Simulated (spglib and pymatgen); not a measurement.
**Zn11Ir2: one structure**

Space group I-43m (No. 217); a = 9.0307 Å, b = 9.0307 Å, c = 9.0307 Å, α = 90.00°, β = 90.00°, γ = 90.00°

```tsv
atom	site	symmetry	x	y	z
Zn	24g	..m	0.0421	0.3088	0.3088
Zn	8c	.3m	0.1058	0.1058	0.1058
Zn	12e	2.mm	0.0000	0.0000	0.3567
Ir	8c	.3m	0.3268	0.3268	0.3268
```

Primitive lattice vectors (Å):
```
-4.5154   4.5154   4.5154
 4.5154  -4.5154   4.5154
 4.5154   4.5154  -4.5154
```

**Question.** Give the reciprocal lattice vectors (with 2π) and the volume of the Brillouin zone.

**Answer.** rows in 1/Å:
```
0.0000  0.6958  0.6958
0.6958  0.0000  0.6958
0.6958  0.6958  0.0000
```

Zone volume 0.6736 Å⁻³.

**Question.** How many irreducible k-points remain of a Γ-centred 5×5×5 mesh, with time reversal?

**Answer.** 10 of 125.

**Question.** Which high-symmetry points and path would a band plot use?

**Answer.** This is not unique; one that fits is the path of Hinuma et al. (seekpath, lattice type cI1): Γ–H, H–N, N–Γ, Γ–P, P–H, P–N.

```csv
point,k1,k2,k3
Γ,0.0000,0.0000,0.0000
H,0.5000,-0.5000,0.5000
N,0.0000,0.0000,0.5000
P,0.2500,0.2500,0.2500
```

Structure: Materials Project mp-30747, relaxed with DFT. Worked out with spglib and pymatgen to 0.01 Å.
